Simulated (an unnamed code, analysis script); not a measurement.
## CuF2: where the moment collapses: cost of one run

unnamed code; unnamed-code DFT, collinear, cell scaled evenly; PBEsol+U, PAW default. The cell holds 3 atoms.

input.yaml reads:

```yaml
crystal:
  lattice:
    - [3.47841688, 0.0, 0.0]
    - [0.0, 3.47841688, 0.0]
    - [0.0, 0.0, 3.34872532]
  atoms:
    - { symbol: Cu, position: [0.0, 0.0, 0.0], spin: 0.3 }
    - { symbol: F, position: [0.5, 0.0, 0.0] }
    - { symbol: F, position: [0.0, 0.5, 0.0] }
magnetization:
  spin_polarized: true
kpoints:
  mp_grid: { grid: [6, 6, 6] }
hamiltonian:
  xc: pbesol
  hubbard: { sites: [{ species: Cu, l: d, u_eff: 6.0 }] }
scf:
  occupations: { method: gaussian, width: 0.02 }
  max_iter: 120
  convergence: { dr2_threshold: 1.0e-08 }
basis:
  ecutwfc: 420.0
output:
  stress: true
```

On the command line:

```console
dft run input.yaml --threads 1 --pin off --max-ram 2048MiB --backend cpu --events-out ev --progress --plain --runs-dir out
```

For reference, a run of the same kind (3 atoms, 40 k-points, 21 bands, 1,085 plane waves and two spins; 23 SCF cycles) took 20 s and 0.51 GiB on the same hardware.

**Question.** How long does this run take on 1 thread of AMD EPYC 7R43, shared host, and how much memory does it need?

A cutoff of 420 eV is a sphere of radius 10.5 Å⁻¹, so a cell of 41 Å³ holds about V·G³/6π² = 792 plane waves. Symmetry cuts the 6×6×6 mesh from 216 to 40 points. The run has 40 k-points, 21 bands, 775 plane waves and two spins. Taking the work of a cycle as k-points × spins × bands × plane waves, that is 0.71 times the reference, or 14 s at the reference's 23 cycles. The run needed 77 SCF cycles, which makes it about 48 s. One copy of the wavefunctions takes 0.019 GiB at 16 bytes a coefficient, against 0.027 GiB in the reference; grids, projectors and work arrays come on top. Measured: about 63 s, with a peak of 0.49 GiB. The run took longer than this simple count says.

[Logs and program files are shortened in this print: banners, set-up blocks, solver, clock and traceback lines can be left out without a mark of their own.]

[Logs are printed without paths, hosts, clocks, repeated set-up lines and the standing remarks that a program may print on its own settings, such as how far it seeks lower states.]

[Hosts, paths, dates, database ids (printed as entryN), source tags and the programs' standing remarks are cut or masked in the printed files.]

[Where the input sets lower_state_search to off, the program did not look for lower states, so one may exist.]
